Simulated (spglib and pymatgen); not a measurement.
```
CELL_PARAMETERS angstrom
      3.03688    -6.69123     0.00000
      3.03688     6.69123     0.00000
      0.00000     0.00000     4.86253
ATOMIC_POSITIONS crystal
  Rb 0.34388 0.65612 0.25000
  Rb 0.65612 0.34388 0.75000
  P  0.07760 0.92240 0.25000
  P  0.92240 0.07760 0.75000
  O  0.07889 0.34767 0.75000
  O  0.92111 0.65233 0.25000
  O  0.34767 0.07889 0.25000
  O  0.65233 0.92111 0.75000
  O  0.00000 0.00000 0.50000
  O  0.00000 0.00000 0.00000
```

Question: Give the reciprocal lattice vectors (with 2π) and the volume of the Brillouin zone.

Answer: rows in 1/Å:
```
 1.0345  -0.4695   0.0000
 1.0345   0.4695   0.0000
 0.0000   0.0000   1.2922
```

Zone volume 1.255 Å⁻³.

Question: Reduce the Γ-centred 4×4×6 Monkhorst–Pack mesh by symmetry and time reversal: how many points are left?

Answer: 28 of 96.

Structure: Materials Project mp-548658, relaxed with DFT. Worked out with spglib and pymatgen to 0.01 Å.
